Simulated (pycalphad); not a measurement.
# Phase fractions of Mg-35.25Zn (at.%)

CALPHAD calculation (pycalphad, COST 507 light-alloy database (1999)), 1 atm. The data set is of 1999 and partly superseded. Amounts are mole fractions of atoms.

| T (°C) | liquid | MG2ZN3 | MG7ZN3 | MGZN | hcp |
|---|---|---|---|---|---|
| 427 | 1.000 | - | - | - | - |
| 377 | 0.882 | 0.118 | - | - | - |
| 327 | - | - | 0.703 | 0.297 | - |
| 277 | - | - | - | 0.665 | 0.335 |
| 227 | - | - | - | 0.669 | 0.331 |
| 177 | - | - | - | 0.672 | 0.328 |
| 127 | - | - | - | 0.674 | 0.326 |
| 77 | - | - | - | 0.676 | 0.324 |

Database names, with the compositions (at.%) that they take in these runs: MG2ZN3: Zn 60 Mg 40; MG7ZN3: Mg 72 Zn 28; MGZN: Zn 52 Mg 48.
